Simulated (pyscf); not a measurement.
Optimised with ωB97X-D3(BJ)/def2-SVP in PySCF.

**Question.** Estimate the classical barrier height and the reaction energy of `[F][SiH]([SiH3])[GeH3]` + `[H][H]` + `[FH]` -> `[SiH3][SiH2][GeH3]` + `[FH]` + `[FH]` at ωB97M-D3(BJ)/def2-TZVP. The step runs on the singlet surface, breaks F–Si, H–H, F–H and forms H–Si, F–H, F–H; take the separated reactants as zero.

**Answer.** ΔE‡ = 2.05 eV, ΔE = +0.97 eV. Zero-point energy shifts the barrier by +0.17 eV. It is a multi-bond step, with an imaginary mode of 1148i cm⁻¹. On the reactant side the descent ends in a complex (not fully relaxed), 0.29 eV under the separated species and 2.37 eV under the saddle at ωB97X-D3(BJ)/def2-TZVP. On the product side the descent ends in a bound adduct, 0.39 eV under the separated species and 1.49 eV under the saddle at ωB97X-D3(BJ)/def2-TZVP. This is the saddle that the search found; another between the same sides may lie lower. Elements up to Kr have no core potential and no relativistic terms here.
